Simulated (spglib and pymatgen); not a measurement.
## VP2 in C2/m

Space group C2/m (No. 12); a = 8.411 Å, b = 3.115 Å, c = 7.155 Å, α = γ = 90.00°, β = 119.25°

```
atom  site  symmetry       x       y       z
----  ----  --------  ------  ------  ------
V       4i         m  0.1565  0.0000  0.6984
P       4i         m  0.1423  0.0000  0.0303
P       4i         m  0.3995  0.0000  0.5969
```

Expand the sites to the full conventional cell.

12 atoms, in fractional coordinates:

```
atom       x       y       z
----  ------  ------  ------
V     0.1565  0.0000  0.6984
V     0.3435  0.5000  0.3016
V     0.6565  0.5000  0.6984
V     0.8435  0.0000  0.3016
P     0.1423  0.0000  0.0303
P     0.3577  0.5000  0.9697
P     0.6423  0.5000  0.0303
P     0.8577  0.0000  0.9697
P     0.1005  0.5000  0.4031
P     0.3995  0.0000  0.5969
P     0.6005  0.0000  0.4031
P     0.8995  0.5000  0.5969
```

Structure: Materials Project mp-9923, relaxed with DFT. (spglib and pymatgen; tolerance 0.01 Å.)
